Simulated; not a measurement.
# Input and output of a self-consistent single point for GaSb (F-43m, 2 atoms in the cell) (unnamed code)

Computed with PBE, PAW files (plane waves; the unnamed code).

Input as run:

Input for the unnamed code:
```yaml
crystal:
  lattice:
    - [0.000000, 3.055717, 3.055717]
    - [3.055717, 0.000000, 3.055717]
    - [3.055717, 3.055717, 0.000000]
  atoms:
    - { symbol: Ga, position: [0.000000, 0.000000, 0.000000] }
    - { symbol: Sb, position: [0.750000, 0.750000, 0.750000] }
basis:
  ecutwfc: 30.9 Ry
kpoints:
  mp_grid:
    grid: [9, 9, 9]
hamiltonian:
  xc: pbe
  pseudopotentials:
    paw: { folder: ./paw }
    kind: paw
scf:
  occupations:
    method: gaussian
    width: 0.0073 Ry
output:
  forces: true
  eigenvalues: true
  stress: true
```

The program printed (abridged):

```
WARN dft: RAYON_NUM_THREADS=1 ignored (pool sized by the plan → 1); use --threads N
Pseudopotentials: kind: paw
Pseudopotential: Ga, paw, valence charge 13
Pseudopotential: Sb, paw, valence charge 15
Crystal: 2 atoms, lattice volume = 57.065 Å³
Basis set: ecut = 420.4159175005146 eV, 1139 PW (Γ), exchange–correlation on 60×60×60 points (8 copies of the dense FFT grid, shifted against one another)
Bands: 18, of which v1, the nominal top of the filled ones, is band 14 counted from 1 (13 counted from 0)
Symmetry: 24 space group operations
Space group: F-43m (ITA 216), of the structure as read, at distance tolerance 3.8e-5 Å
k-points: 35 of 729 (time reversal used)
Initial density: superposition of atomic densities (chi_scale 0.1, normalization cell, long waves kept (reshape's long-wave potential 0.00 eV rms))
Initial wavefunctions: pseudopotential atomic-orbital guess
Eigensolver: davidson
Functional: x = pbe(κ = 0.804, μ = 0.2195149727645171), c = pbe(β = 0.06672455060314922)
SCF iter   1: F=—  HF=-10267.955887 eV  |F-HF|=—  |Δ(HF+E_count)|=         —  Δρ=3.22e-2  dr2=4.14e-1  ethr=3.10e-3  ⟨swp⟩=6.0  Hψ=3334  notcnv=0
all-band conjugate gradients solve this SCF's bands
preconditioner: auto → none
SCF iter   2: F=—  HF=-10267.907627 eV  |F-HF|=—  |Δ(HF+E_count)|=   4.83e-2  Δρ=1.47e-2  dr2=7.42e-2  ethr=1.48e-3  ⟨swp⟩=2.1  Hψ=1052  notcnv=0
SCF iter   3: F=—  HF=-10267.914555 eV  |F-HF|=—  |Δ(HF+E_count)|=   6.93e-3  Δρ=5.95e-3  dr2=1.87e-2  ethr=2.65e-4  ⟨swp⟩=2.0  Hψ=1085  notcnv=0
SCF iter   4: F=—  HF=-10267.905418 eV  |F-HF|=—  |Δ(HF+E_count)|=   9.14e-3  Δρ=8.74e-4  dr2=2.03e-4  ethr=6.69e-5  ⟨swp⟩=2.0  Hψ=1084  notcnv=0
SCF iter   5: F=—  HF=-10267.905489 eV  |F-HF|=—  |Δ(HF+E_count)|=   7.15e-5  Δρ=3.57e-4  dr2=2.74e-5  ethr=7.26e-7  ⟨swp⟩=2.3  Hψ=1021  notcnv=0
SCF iter   6: F=—  HF=-10267.905502 eV  |F-HF|=—  |Δ(HF+E_count)|=   1.31e-5  Δρ=3.94e-5  dr2=5.86e-7  ethr=9.80e-8  ⟨swp⟩=2.1  Hψ=1121  notcnv=0
SCF iter   7: F=-10267.905502 eV  HF=-10267.905502 eV  |F-HF|=6.32e-8  |Δ(HF+E_count)|=   7.39e-8  Δρ=8.30e-6  dr2=3.50e-8  ethr=3.57e-10  ⟨swp⟩=7.0  Hψ=3350  notcnv=0
SCF 1 converged in 7 iterations: F = -10267.905502 eV  dr2 = 3.50e-8
SCF converged after 7 iterations
Free energy (F): -10267.905502 eV
Harris-Foulkes:  -10267.905502 eV  (|F-HF|=6.32e-8)
Internal energy: -10267.905276 eV  (E = F + TS)
E sigma→0 (E₀):  -10267.905389 eV
Entropy (-TS):   -0.000226 eV (-0.113 meV/atom)
Fermi energy:    7.930000 eV
--- Per-component energies (eV) ---
  E_band       = -256.781023
  E_kinetic    = 275.350072
  E_local      = -3374.815460  (includes V_loc(G=0)·N_el)
  E_nonlocal   = 297.329972
  E_hartree    = 1728.643447
  E_xc         = -161.505924
  E_vxc        = -145.957366  (∫ρ·V_xc dr)
  E_paw        = -6536.308757  (= ΣΔE_a)
  E_vpaw       = -765.969490  (= ΣTr[D̂ρ^β])
  E_aug_tail   = -0.000073  (compensation charges beyond the density's cutoff)
  E_ewald      = -2496.598554
  E_smearing   = -0.000226  (= −TS)
  E_closure    = 0.000000  (closes the sum)
  Σ components = -10267.905502   (vs F -10267.905502, Δ=0.00e0)
--- Forces (eV/Å), atoms counted from 1 ---
  atom   1  Ga     0.00000000    -0.00000000     0.00000000
  atom   2  Sb     0.00000000    -0.00000000     0.00000000
  max |Σ_I F_I| component: 1.67e-16 eV/Å
--- Stress (GPa, compression-positive) ---
        2.517500       0.000000      -0.000000
        0.000000       2.517500       0.000000
       -0.000000       0.000000       2.517500
  P = ⅓ Tr σ = 2.5175 GPa (25.175 kbar)
  The stress holds the Pulay correction. Without it, at fixed plane waves, as pw.x and ABINIT print it: P = 2.4945 GPa
--- Band table (eV; the first three rows and the last of 35) ---
  k-point 0: bands = ["-20.9018", "-20.9018", "-20.9018", "-20.8825", "-20.8825", "-7.1407", "-7.1407", "-7.1407", "-7.0910", "-7.0910", "-3.6342", "7.8642", "7.8642", "7.8642", "7.9257", "10.6515", "10.6515", "10.6515"]
  k-point 1: bands = ["-20.9017", "-20.9014", "-20.9014", "-20.8824", "-20.8824", "-7.1442", "-7.1392", "-7.1392", "-7.0912", "-7.0912", "-3.5070", "6.0967", "7.6569", "7.6569", "8.8893", "10.9364", "10.9364", "11.1552"]
  k-point 2: bands = ["-20.9016", "-20.9006", "-20.9006", "-20.8822", "-20.8822", "-7.1529", "-7.1355", "-7.1355", "-7.0915", "-7.0915", "-3.1398", "4.2662", "7.2574", "7.2574", "8.7628", "11.4306", "11.4306", "12.6546"]
  k-point 34: bands = ["-20.9015", "-20.8993", "-20.8960", "-20.8830", "-20.8806", "-7.1807", "-7.1222", "-7.1178", "-7.0970", "-7.0915", "-1.2283", "1.2841", "4.4196", "4.9925", "11.2567", "11.7440", "12.2210", "13.6722"]
```

The run converged in 7 iterations.

The starting cell comes from a database of computed structures (which also holds hypothetical and non-ambient phases and stackings), without a prior relaxation at this level. Its lattice was rescaled by a random factor within 2.5 % of one. Spin-orbit coupling is off. The unnamed code's pressure includes its estimate of the finite-basis (Pulay) stress. A gap is left out here, as mesh or smearing make it unsure.
